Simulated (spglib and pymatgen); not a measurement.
An unreduced description of a crystal follows.

```xyz
3
Lattice="1.9357 -3.3527 0.0000 -1.9357 3.3527 6.4834 -1.9357 -3.3527 0.0000" Properties=species:S:1:pos:R:3 pbc="T T T"
Br    -1.4002     0.6166     4.2358
Br     0.5355    -4.9713     0.7624
Mn    -3.3359    -0.5009     5.7408
```

Problem. Determine the space group and list the independent atoms.

Solution. Trigonal, point group -3m, Pearson symbol hP3, CdI2 type structure; the primitive cell holds 3 atoms. Sites, in one of the equivalent choices of origin:

Space group P-3m1 (No. 164); a = 3.8714 Å, b = 3.8714 Å, c = 6.4834 Å, α = 90.00°, β = 90.00°, γ = 120.00°

```
atom  site  symmetry       x       y       z
----  ----  --------  ------  ------  ------
Mn      1a      -3m.  0.0000  0.0000  0.0000
Br      2d       3m.  0.3333  0.6667  0.2321
```

Coordinates from mp-28306 of the Materials Project (computed, not measured). By spglib and pymatgen, symprec 0.01 Å.
